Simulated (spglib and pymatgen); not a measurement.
## YbAl₂Pd structure problem

Space group Cmcm (No. 63); a = 4.2855 Å, b = 9.9631 Å, c = 7.2700 Å, α = 90.00°, β = 90.00°, γ = 90.00°

```json
[
 {"atom": "Yb", "site": "4c", "symmetry": "m2m", "x": "0.0000", "y": "0.5635", "z": "0.2500"},
 {"atom": "Al", "site": "8f", "symmetry": "m..", "x": "0.0000", "y": "0.1516", "z": "0.5556"},
 {"atom": "Pd", "site": "4c", "symmetry": "m2m", "x": "0.0000", "y": "0.2840", "z": "0.2500"}
]
```

List the strongest reflections for neutron radiation (λ = 1.5401 Å).

Simulated powder pattern, neutron, λ = 1.5401 Å (kinematic, ideal powder, no thermal factors, coherent scattering alone; the 30 strongest lines at most, above 1 %, up to 2θ = 90°):

| 2θ (°) | I/Imax (%) | hkl |
|---|---|---|
| 22.56 | 32 | (110) |
| 24.46 | 31 | (002) |
| 33.52 | 100 | (112) |
| 34.12 | 11 | (130) |
| 36.35 | 100 | (131) |
| 38.15 | 53 | (041) |
| 41.39 | 20 | (023) |
| 42.12 | 42 | (200) |
| 49.31 | 17 | (202) |
| 50.13 | 19 | (004) |
| 51.25 | 41 | (133) |
| 52.63 | 16 | (043) |
| 55.64 | 24 | (114) |
| 58.12 | 52 | (241) |
| 60.53 | 21 | (223) |
| 61.31 | 17 | (062) |
| 64.23 | 28 | (153) |
| 67.50 | 24 | (204) |
| 69.51 | 34 | (170) |
| 69.60 | 21 | (243) |
| 71.51 | 29 | (312) |
| 73.21 | 32 | (331) |
| 74.52 | 36 | (135) |
| 74.92 | 18 | (172) |
| 75.65 | 24 | (045) |
| 77.18 | 25 | (262) |
| 78.92 | 12 | (006) |
| 83.36 | 11 | (116) |
| 83.72 | 21 | (333) |
| 87.26 | 13 | (314) |

The structure is the DFT-relaxed one (GGA, GGA+U or r2SCAN) of Materials Project entry mp-1080600. By spglib and pymatgen, symprec 0.01 Å.
